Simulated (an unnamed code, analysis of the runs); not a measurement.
**A single-molecule junction: para diethynylbenzene with thiolate ends, between Au (111) faces with pyramids**

Where do the molecule's levels lie against the Fermi level, and what passes?

Program: the unnamed code. Level of theory: DFT PBE, plane waves, PAW; relaxation of a junction, electrodes held but for their tips, in the first sound run; inputs show where later runs differ. Results are calculated unless marked as measured.

Most raw output is cut from this account.

### 1. Set-up

The cell holds 105 atoms: 89 Au, 2 S, 10 C and 4 H. Cell: a = 8.825 Å, b = 8.825 Å, c = 41.401 Å, α = 90.0°, β = 90.0°, γ = 60.0°. Electrodes: Au (111) 3x3 face with a four-atom pyramid; the apex atoms were set 12.916 Å apart; the free molecule is SC#Cc1ccc(C#CS)cc1. Regions: lower lead, 49 atoms (49 Au); bridge, 16 atoms (2 S, 10 C and 4 H); upper lead, 40 atoms (40 Au). The structure is stacked along c, and the current runs across the ab planes.

### 2. Relaxation of the scattering region

The bridge and the electrodes' tips relax, while 81 atoms stay at the lead's spacing, so that the ends still repeat as a lead.

Contents of input.yaml:

```yaml
crystal:
  lattice:
    - [8.8246926292, 0.0, 0.0]
    - [4.4123463146, 7.6424079975, 0.0]
    - [0.0, 0.0, 41.4010464713]
  atoms:
    - { symbol: Au, position: [0.5, 0.5, 0.0] }
    - { symbol: Au, position: [0.5, 0.833333333, 0.0] }
    - { symbol: Au, position: [0.5, 0.166666667, 0.0] }
    - { symbol: Au, position: [0.833333333, 0.5, 0.0] }
    - { symbol: Au, position: [0.833333333, 0.833333333, 0.0] }
    - { symbol: Au, position: [0.833333333, 0.166666667, 0.0] }
    - { symbol: Au, position: [0.166666667, 0.5, 0.0] }
    - { symbol: Au, position: [0.166666667, 0.833333333, 0.0] }
    - { symbol: Au, position: [0.166666667, 0.166666667, 0.0] }
    - { symbol: Au, position: [0.611111111, 0.611111111, 0.058012474] }
    - { symbol: Au, position: [0.611111111, 0.944444444, 0.058012474] }
    - { symbol: Au, position: [0.611111111, 0.277777778, 0.058012474] }
    - { symbol: Au, position: [0.944444444, 0.611111111, 0.058012474] }
    - { symbol: Au, position: [0.944444444, 0.944444444, 0.058012474] }
    - { symbol: Au, position: [0.944444444, 0.277777778, 0.058012474] }
    - { symbol: Au, position: [0.277777778, 0.611111111, 0.058012474] }
    - { symbol: Au, position: [0.277777778, 0.944444444, 0.058012474] }
    - { symbol: Au, position: [0.277777778, 0.277777778, 0.058012474] }
    - { symbol: Au, position: [0.722222222, 0.722222222, 0.116024947] }
    - { symbol: Au, position: [0.722222222, 0.055555556, 0.116024947] }
    - { symbol: Au, position: [0.722222222, 0.388888889, 0.116024947] }
    - { symbol: Au, position: [0.055555556, 0.722222222, 0.116024947] }
    - { symbol: Au, position: [0.055555556, 0.055555556, 0.116024947] }
    - { symbol: Au, position: [0.055555556, 0.388888889, 0.116024947] }
    - { symbol: Au, position: [0.388888889, 0.722222222, 0.116024947] }
    - { symbol: Au, position: [0.388888889, 0.055555556, 0.116024947] }
    - { symbol: Au, position: [0.388888889, 0.388888889, 0.116024947] }
    - { symbol: Au, position: [0.833333333, 0.833333333, 0.174037421] }
    - { symbol: Au, position: [0.833333333, 0.166666667, 0.174037421] }
    - { symbol: Au, position: [0.833333333, 0.5, 0.174037421] }
[... 69 atom lines left out ...]
    - { symbol: Au, position: [0.055555556, 0.722222222, 0.941987526] }
    - { symbol: Au, position: [0.055555556, 0.055555556, 0.941987526] }
    - { symbol: Au, position: [0.055555556, 0.388888889, 0.941987526] }
    - { symbol: Au, position: [0.388888889, 0.722222222, 0.941987526] }
    - { symbol: Au, position: [0.388888889, 0.055555556, 0.941987526] }
    - { symbol: Au, position: [0.388888889, 0.388888889, 0.941987526] }
kpoints:
  mp_grid: { grid: [2, 2, 1] }
scf:
  occupations: { method: fermi_dirac, width: 0.1 }
hamiltonian:
  xc: pbe
relax:
  constraints:
    - { sites: [0, 1, 2, 3, 4, 5, 6, 7, 8, 9, 10, 11, 12, 13, 14, 15, 16, 17, 18, 19, 20, 21, 22, 23, 24, 25, 26, 27, 28, 29, 30, 31, 32, 33, 34, 35, 36, 37, 38, 39, 40, 41, 42, 43, 44, 69, 70, 71, 72, 73, 74, 75, 76, 77, 78, 79, 80, 81, 82, 83, 84, 85, 86, 87, 88, 89, 90, 91, 92, 93, 94, 95, 96, 97, 98, 99, 100, 101, 102, 103, 104] }
  f_tol: 0.05
  max_steps: 35
```

Launch:

```bash
$ dft run input.yaml --threads 16 --pin off --max-ram 61440MiB --backend cuda --events-out ev --progress --plain --runs-dir out
```

The job ended after 15 s (1 × NVIDIA GB200 with 16 threads of Arm Neoverse V2, shared host; peak memory 2.2 GiB; 46 s of CPU time).

This run has no spin polarisation although its electron count is odd.

Relaxation path:

```tsv
step	energy less that of the first step (eV)	largest force component (eV/Å)
1	0.0000	3.2426
2	-0.9080	1.0707
3	-1.1590	0.3061
4	-1.1806	0.1529
5	-1.1925	0.0542
6	-1.1936	0.0418
```

The atoms that moved most (Å):

```tsv
atom	dx	dy	dz	length
Au49	0.000	0.208	-0.358	0.414
Au66	0.000	-0.208	0.358	0.414
Au48	0.000	0.110	-0.257	0.280
Au69	0.000	-0.110	0.257	0.280
Au68	0.034	0.052	0.163	0.175
Au46	0.034	-0.052	-0.163	0.175
Au47	-0.034	-0.052	-0.163	0.175
Au67	-0.034	0.052	0.163	0.175
```

Numbers from this step:

- energy at zero smearing: -1174650.2034 eV

The largest force component on a free atom ends at 0.042 eV/Å, under the limit of 0.05. The apex atoms end 13.64 Å apart, and their nearest bridge atoms lie at 2.33 Å (Au–S) and 2.33 Å (Au–S).

### 3. Transmission between the leads

This step: DFT PBE, plane waves, PAW; transmission of a junction between electrodes (unnamed code).

The cell is now read as a scatterer between two semi-infinite leads, named by two sites one period apart. The scattering states in its self-consistent potential are matched to the leads' states at each energy. A mesh across the current samples the surface zone of the faces.

Changes to input.yaml since step 2:

```diff
@@ -44,3 +44,3 @@
 kpoints:
-  mp_grid: { grid: [2, 2, 1] }
+  mp_grid: { grid: [4, 4, 1] }
 scf:
@@ -49,6 +49,12 @@
   xc: pbe
-relax:
-  constraints:
-    - { sites: [0, 1, 2, 3, 4, 5, 6, 7, 8, 9, 10, 11, 12, 13, 14, 15, 16, 17, 18, 19, 20, 21, 22, 23, 24, 25, 26, 27, 28, 29, 30, 31, 32, 33, 34, 35, 36, 37, 38, 39, 40, 41, 42, 43, 44, 69, 70, 71, 72, 73, 74, 75, 76, 77, 78, 79, 80, 81, 82, 83, 84, 85, 86, 87, 88, 89, 90, 91, 92, 93, 94, 95, 96, 97, 98, 99, 100, 101, 102, 103, 104] }
-  f_tol: 0.05
-  max_steps: 35
+output:
+  transmission:
+    leads: [[96, 4]]
+    e_range: [-1.54, 1.54]
+    de: 0.035
+    kmesh: [6, 6]
+  dos: { projected: true, e_range: [-5, 4] }
+  write_potential: true
+  write_density: true
+  volumetric_format: npy
+  elf: true
```

Atom lines that are left out differ too.

Elapsed: 9 min, on 1 × NVIDIA GB200 with 16 threads; peak memory 40 GiB.

Numbers from this step:

```
energy at zero smearing                                      : -1174652.9847 eV
transmission at the energy nearest the Fermi level, one spin : 0.2934
step of the lead's Hamiltonian                               : 16 meV
conductance of the junction                                  : 0.3142 G₀
conductance of the bulk lead, a 3×3 cell, mean over the mesh : 7.230 G₀
channels of the bulk lead, one spin, mean over the mesh      : 7.194
```

The transmission, one spin by energy, zero at the Fermi level:

```tsv
energy (eV)	transmission, one spin
-1.54	0.417
-1.44	0.445
-1.33	0.633
-1.23	0.857
-1.12	0.978
-1.01	0.922
-0.91	0.800
-0.81	0.723
-0.70	0.717
-0.59	0.841
-0.49	1.73
-0.39	0.975
-0.28	0.788
-0.17	0.516
-0.07	0.360
0.00	0.293
0.07	0.269
0.17	0.225
0.28	0.162
0.39	0.113
0.49	0.110
0.59	0.0802
0.70	0.0712
0.81	0.0536
0.91	0.0442
1.01	0.0396
1.12	0.0382
1.23	0.0395
1.33	0.0474
1.44	0.0426
1.54	0.0435
```

The open channels of the lead, one spin by energy, zero at the Fermi level:

energy (eV), open channels of the lead, one spin and a bar from the least value:
```
    -1.54       4.69 
    -1.47       4.69 
    -1.36       5.19 #####
    -1.29       5.19 #####
    -1.19       5.53 ########
    -1.12       5.53 ########
    -1.05       5.86 ###########
    -0.94       6.03 ############
    -0.88       6.03 ############
    -0.81       6.03 ############
    -0.70       6.08 #############
    -0.63       6.08 #############
    -0.53       6.42 ################
    -0.46       6.42 ################
    -0.39       6.75 ###################
    -0.28       7.42 #########################
    -0.21       7.25 ########################
    -0.14       7.25 ########################
    -0.04       7.25 ########################
     0.00       7.19 #######################
     0.04       7.25 ########################
     0.14       7.25 ########################
     0.21       7.14 #######################
     0.28       7.25 ########################
     0.39       7.25 ########################
     0.46       7.25 ########################
     0.53       7.42 #########################
     0.63       7.75 ############################
     0.70       7.92 ##############################
     0.81       7.92 ##############################
     0.88       7.92 ##############################
     0.94       7.92 ##############################
     1.05       7.81 #############################
     1.12       7.92 ##############################
     1.19       7.83 #############################
     1.29       7.50 ##########################
     1.36       7.50 ##########################
     1.47       7.83 #############################
     1.54       7.83 #############################
```

Transmission over wavevector across the current, first component and second component. At 0.0000 eV from the Fermi level, one spin.

Values, 6 rows by 6 columns:
```
0.257 0.282 0.289 0.292 0.255 0.265
0.262 0.269 0.250 0.442 0.138 0.247
0.261 0.270 0.417 0.771 0.417 0.270
0.262 0.247 0.138 0.442 0.250 0.269
0.257 0.265 0.255 0.292 0.289 0.282
0.259 0.262 0.288 0.300 0.288 0.262
```
Columns: wavevector across the current, first component (fraction of b1) from -0.5 to 0.333; rows upwards: second component (fraction of b2) from -0.5 to 0.333.

The planar mean of the electrostatic potential energy, less the Fermi level oscillates, so the rows of the table below give means over windows of 2 Å about each position, cut where the curve ends. Its first 14 maxima inside the range that stand out by 2 % of the span (Å: eV): 1.3: 0.724, 3.5: 0.410, 6.0: 0.885, 8.3: 0.840, 10.9: 1.87, 13.1: 3.70, 16.2: 4.54, 17.5: 4.51, 18.5: 4.28, 20.8: 3.56, 22.7: 4.33, 24.0: 4.53, 25.0: 4.45, 28.5: 3.70. Its first 14 minima: 2.3: -16.0, 4.7: -16.1, 7.3: -15.9, 9.6: -16.1, 11.8: -1.83, 13.8: 2.73, 17.0: 3.92, 18.0: 3.83, 19.8: 1.81, 21.7: 1.82, 23.3: 3.78, 24.6: 3.88, 27.5: 2.73, 29.5: -1.73.

The planar mean of the electrostatic potential energy, less the Fermi level by z; means over each step:

z (Å), planar mean of the electrostatic potential energy, less the Fermi level (eV) and a bar from the least value:
```
        0       -9.6 
        2       -8.5 ##
        4       -7.1 ######
        6       -6.4 #######
        8       -7.1 #####
       10       -8.2 ###
       12        0.4 ######################
       14        3.2 ############################
       16        4.0 ##############################
       18        4.1 ##############################
       20        2.7 ###########################
       22        2.9 ###########################
       24        4.1 ##############################
       26        3.8 #############################
       28        2.9 ###########################
       30       -0.4 ####################
       32       -9.0 #
       34       -9.2 #
       36       -7.7 ####
       38       -6.6 #######
       40       -6.6 #######
```

By hand: the program gives 3.6100 × 10^13 S/m² over the cell's cross-section of 67.44 Å² = 6.744 × 10^-19 m², so one cell conducts 2.435 × 10^-5 S. Divided by G0 = 2e²/h = 7.748 × 10^-5 S this is 0.314 G0, a resistance of 41.1 kΩ.

The conductance is 0.314 G₀. The value hangs on where a semilocal functional puts the molecule's levels, which is known only roughly. The lead's Hamiltonian steps by 16.0 meV, which the program lets pass, though it counts in the error estimate. The largest term of the program's error estimate is 19 %, from the steps of its leads' Hamiltonians or their offsets.

### 4. Landauer integrals

This step: Landauer integrals over the computed T(E), interpolated linearly between its energies (analysis of the runs above).

Conductance and thermopower are moments of T(E) over the thermal window; sliding the window along E stands for a gate that leaves T(E) rigid.

This step gave:

```
conductance at 300 K, interpolated from T(E) : 0.3091 G₀
thermopower at 300 K                         : 14.61 μV/K
Lorenz number over L0                        : 1.038
```

T(E) held rigid; rough near sharp steps of T(E). Conductance at 300 K against shift of the leads' level:

```tsv
shift of the leads' level (eV)	conductance at 300 K (G₀)
-1.200	0.887
-1.150	0.943
-1.050	0.943
-1.000	0.900
-0.950	0.847
-0.900	0.795
-0.800	0.729
-0.750	0.721
-0.700	0.732
-0.600	0.914
-0.550	1.19
-0.500	1.41
-0.400	1.06
-0.350	0.929
-0.300	0.823
-0.250	0.704
-0.150	0.474
-0.100	0.395
-0.050	0.345
0.050	0.284
0.100	0.263
0.150	0.238
0.250	0.181
0.300	0.153
0.350	0.131
0.400	0.120
0.500	0.105
0.550	0.0923
0.600	0.0815
0.700	0.0697
0.750	0.0622
0.800	0.0551
0.900	0.0454
0.950	0.0425
1.000	0.0409
1.050	0.0402
1.150	0.0388
1.200	0.0396
```

T(E) held rigid; rough near sharp steps of T(E). The thermopower at 300 K by shift of the leads' level:

```tsv
shift of the leads' level (eV)	thermopower at 300 K (μV/K)
-1.200	-11.8
-1.100	0.0291
-0.950	9.10
-0.850	6.41
-0.750	-0.425
-0.650	-16.5
-0.500	-4.72
-0.400	23.4
-0.300	20.2
-0.150	28.9
-0.050	18.1
0.050	12.0
0.150	16.7
0.300	23.8
0.400	9.12
0.500	16.4
0.650	10.9
0.750	17.4
0.850	14.3
0.950	7.85
1.100	2.82
1.200	-5.74
```

The two levels move by half the bias each and T(E) is held rigid. Current from the zero-bias T(E) against bias:

```tsv
bias (V)	current from the zero-bias T(E) (μA)
0.000	0
0.100	2.41
0.200	4.90
0.300	7.54
0.400	10.4
0.500	13.7
0.600	17.3
0.700	21.2
0.800	25.6
0.900	30.5
1.000	36.3
1.100	41.8
1.200	46.1
1.300	49.7
1.400	52.9
1.500	55.9
1.600	59.0
1.700	62.0
1.800	65.2
1.900	68.6
2.000	72.1
```

By hand, Mott's formula: S = −(π²k²T/3e) d ln T/dE, and π²k²T/3e = 7.33 μV/K × eV at 300 K. The computed T is 0.360 at -0.070 eV and 0.269 at +0.070 eV, so d ln T/dE ≈ -2.07 per eV and S ≈ 15.2 μV/K, against 14.6 from the integrals.

The thermopower is 14.6 μV/K. The Lorenz ratio is 1.04, where the Wiedemann-Franz law gives 1. These values rest on a semilocal level alignment and on the mesh across the current. Moving the level by up to 0.1 eV either way gives 12 to 24 μV/K.

### 5. Transmission between the leads

This step: DFT PBE, plane waves, PAW; transmission of a junction between electrodes; changed: output.transmission.e_range = [-0.02, 0.02], output.transmission.de = 0.01, scf.max_iter = 75 (unnamed code).

The input of the transmission run is made doubtful on purpose. The ELF is not written this time.

Changes to input.yaml since step 3:

```diff
@@ -47,2 +47,3 @@
   occupations: { method: fermi_dirac, width: 0.1 }
+  max_iter: 75
 hamiltonian:
@@ -50,7 +51,3 @@
 output:
-  transmission:
-    leads: [[96, 4]]
-    e_range: [-1.54, 1.54]
-    de: 0.035
-    kmesh: [6, 6]
+  transmission: { leads: [[96, 4]], e_range: [-0.02, 0.02], de: 0.01, kmesh: [6, 6] }
   dos: { projected: true, e_range: [-5, 4] }
@@ -59,2 +56 @@
   volumetric_format: npy
-  elf: true
```

Wall time 37 s (1 × NVIDIA GB200 with 16 threads); peak memory 17 GiB; 5.7 min of CPU time.

Residual by cycle:

cycle, log10 residual and a bar from the least value:
```
        1        1.6 #############################
        2        1.9 ##############################
        3        0.2 #########################
        4       -0.9 ######################
        5       -0.7 ######################
        6       -1.1 #####################
        8       -3.0 ###############
        9       -3.2 ###############
       10       -3.5 #############
       11       -5.7 #######
       12       -7.1 ###
       13       -8.0
```

The run finished. A setting was moved off its sound value on purpose, so it serves as a test and not as the result.

The fault put into the input: a range too narrow for a conductance (output.transmission.e_range = [-0.02, 0.02] and output.transmission.de = 0.01).

Side by side:

```tsv
quantity	this run	sound run	difference
transmission at the energy nearest the Fermi level, one spin	0.29340	0.29340	4.1e-6
```

### 6. The molecule alone

This step: DFT PBE, plane waves, PAW; relaxed free molecule in a box (unnamed code).

System of this step: free molecule SC#Cc1ccc(C#CS)cc1. The cell holds 18 atoms: 2 S, 10 C and 6 H. Its edges and angles: a = 20.920 Å, b = 11.860 Å, c = 12.480 Å, α = 90.0°, β = 90.0°, γ = 90.0°. Vacuum lies along a, b and c.

The free, neutral molecule, closed with hydrogen where the bridge has an open valence and else unchanged, gives a gap to hold against the spacing of the resonances in T(E).

Contents of input.yaml:

```yaml
crystal:
  lattice:
    - [20.92, 0.0, 0.0]
    - [0.0, 11.86, 0.0]
    - [0.0, 0.0, 12.48]
  atoms:
    - { symbol: S, position: [0.7716556139, 0.4991428759, 0.5505952038] }
    - { symbol: C, position: [0.6913946756, 0.4995023587, 0.5357749372] }
    - { symbol: C, position: [0.6343574812, 0.4996671494, 0.5251665798] }
    - { symbol: C, position: [0.5664154461, 0.4998553299, 0.5125235069] }
    - { symbol: C, position: [0.5380033166, 0.5674900244, 0.4342257505] }
    - { symbol: C, position: [0.4715882514, 0.5676128627, 0.4218151701] }
    - { symbol: C, position: [0.4335071965, 0.5001198188, 0.4877035533] }
    - { symbol: C, position: [0.4619193352, 0.4324850128, 0.5660012247] }
    - { symbol: C, position: [0.5283343989, 0.4323621812, 0.5784118042] }
    - { symbol: C, position: [0.3655651234, 0.5003084361, 0.4750609445] }
    - { symbol: C, position: [0.3085278658, 0.5004736773, 0.4644534628] }
    - { symbol: S, position: [0.2282667913, 0.5008335647, 0.4496351087] }
    - { symbol: H, position: [0.7848168698, 0.4152239828, 0.4820597872] }
    - { symbol: H, position: [0.5672004022, 0.6203901848, 0.3825337321] }
    - { symbol: H, position: [0.449964107, 0.6205484608, 0.3605769231] }
    - { symbol: H, position: [0.4327222488, 0.3795848944, 0.6176933] }
    - { symbol: H, position: [0.5499585408, 0.3794266442, 0.6396500926] }
    - { symbol: H, position: [0.2151051625, 0.5847342652, 0.5181905952] }
kpoints:
  mp_grid: { grid: [1, 1, 1] }
scf:
  occupations: { method: fixed }
hamiltonian:
  xc: pbe
relax:
  f_tol: 0.03
  max_steps: 40
output:
  eigenvalues: true
  write_potential: true
  write_density: true
  volumetric_format: npy
```

Wall time 4.6 s (1 × NVIDIA GB200 with 16 threads); peak memory 1.5 GiB; 13 s of CPU time.

The steps of the relaxation:

```tsv
step	energy less that of the first step (eV)	largest force component (eV/Å)
1	0.0000	2.1719
2	-0.0738	0.5580
3	-0.0868	0.1478
4	-0.0908	0.0933
5	-0.0945	0.1553
6	-0.0973	0.1059
7	-0.0981	0.0277
8	-0.0981	0.0275
```

The atoms that moved most (Å):

```tsv
atom	dx	dy	dz	length
H13	0.121	0.023	0.059	0.137
H18	-0.121	-0.024	-0.059	0.137
C2	0.035	-0.072	-0.067	0.105
C11	-0.035	0.072	0.067	0.105
C3	0.011	-0.043	-0.042	0.061
C10	-0.011	0.043	0.042	0.061
S1	0.010	0.041	0.025	0.049
S12	-0.010	-0.041	-0.025	0.049
```

The relaxed structure:

```xyz
18
Lattice="20.9200 0.0000 0.0000 0.0000 11.8600 0.0000 0.0000 0.0000 12.4800" Properties=species:S:1:pos:R:3
S    16.1534    5.9612    6.8962
C    14.4987    5.8520    6.6191
C    13.2816    5.8827    6.5118
C    11.8685    5.9036    6.3740
C    11.2493    6.7243    5.4062
C     9.8688    6.7475    5.2740
C     9.0499    5.9562    6.1088
C     9.6691    5.1354    7.0766
C    11.0496    5.1122    7.2088
C     7.6368    5.9771    5.9710
C     6.4197    6.0078    5.8636
S     4.7650    5.8988    5.5864
H    16.5397    4.9475    6.0755
H    11.8734    7.3406    4.7598
H     9.3995    7.3809    4.5218
H     9.0450    4.5192    7.7229
H    11.5189    4.4788    7.9610
H     4.3785    6.9113    6.4083
```

Numbers from this step:

* HOMO LUMO gap: 2.886 eV

The free molecule's gap is 2.89 eV. In the junction the levels shift and broaden, so this is a guide to their spacing and no more.

### 7. What came out

| Item | Value |
| --- | --- |
| HOMO-LUMO gap of the free, neutral molecule | 2.89 eV |
| conductance, PBE | 0.314 G₀ |
| thermopower, PBE | 14.6 μV/K |

**Reading.** The junction conducts 0.314 G₀ at 300 K; the nearest peak of T(E) above 0.3 on either side, where the window holds one (others may lie past its ends), lies 0.49 eV below the Fermi level. The thermopower is positive: weighted over the thermal window, the transmission is larger below the Fermi level than above it, as where filled levels of the molecule and its contacts carry the current. Semilocal functionals put a molecule's frontier levels too near the Fermi level, so conductances off resonance usually come out too high. The mesh of 6 × 6 points across the current is coarse: where the lead's channel count steps, T(E) can show bumps that belong to the mesh. Transport is coherent and elastic here: the atoms are frozen, so scattering by vibrations plays no part. The free region is short: held atoms still bear up to 0.6 eV/Å after a relaxation. Spin-orbit coupling is left out, which matters for the bands of heavy atoms. One term of the program's error estimate for a conductance, of a junction or of the perfect wire, reaches 19 % in this session. A cell with an odd number of electrons ran without spin; a level of the scatterer near the Fermi level could split if spin were allowed.

[Logs are printed without paths, hosts, clocks, repeated set-up lines and the standing remarks that a program may print on its own settings, such as how far it seeks lower states.]

[Hosts, paths, dates, database ids (printed as entryN), source tags and the programs' standing remarks are cut or masked in the printed files.]
